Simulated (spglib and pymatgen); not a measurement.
```cif
data_Ir6Na6O36Sr18
_chemical_formula_sum 'Na6 Sr18 Ir6 O36'
_space_group_name_H-M_alt 'R-3c :H'
_space_group_IT_number 167
_space_group_name_Hall '-R 3 2"c'
_cell_length_a 9.72799
_cell_length_b 9.72799
_cell_length_c 11.66981
_cell_angle_alpha 90.000
_cell_angle_beta 90.000
_cell_angle_gamma 120.000
loop_
_atom_site_label
_atom_site_type_symbol
_atom_site_symmetry_multiplicity
_atom_site_Wyckoff_symbol
_atom_site_fract_x
_atom_site_fract_y
_atom_site_fract_z
_atom_site_occupancy
Na1 Na 6 a 0.00000 0.00000 0.25000 1
Sr1 Sr 18 e 0.35786 0.35786 0.25000 1
Ir1 Ir 6 b 0.00000 0.00000 0.00000 1
O1 O 36 f 0.17919 0.15583 0.10016 1
```

### Question
How many optical modes are there at Γ, of which symmetry, and which show in IR and Raman spectra?

### Answer
Point group -3m, 22 atoms in the primitive cell, 66 modes. Γ = 4A1g + 6A2g + 10Eg + 5A1u + 7A2u + 12Eu. Acoustic: A2u + Eu. IR active: 6A2u + 11Eu. Raman active: 4A1g + 10Eg. Silent: 6A2g + 5A1u. (Labels as in phonopy's character tables, standard setting.)

### Question
Which tensor components does the point group allow?

### Answer
| Item | Result |
|---|---|
| Point group | -3m |
| Centre of inversion | yes |
| Chiral (Sohncke) group | no |
| Spontaneous polarisation | forbidden |
| Dielectric tensor | 2 independent; non-zero ε11, ε22, ε33 |
| Piezoelectric tensor | all zero |
| Elastic tensor | 6 independent; non-zero C11, C12, C13, C14, C22, C23, C24, C33, C44, C55, C56, C66 |

(Cartesian frame: a along x, b in the xy plane; Voigt indices.)

Structure: Materials Project mp-6662, relaxed with DFT. Worked out with spglib and pymatgen to 0.01 Å.
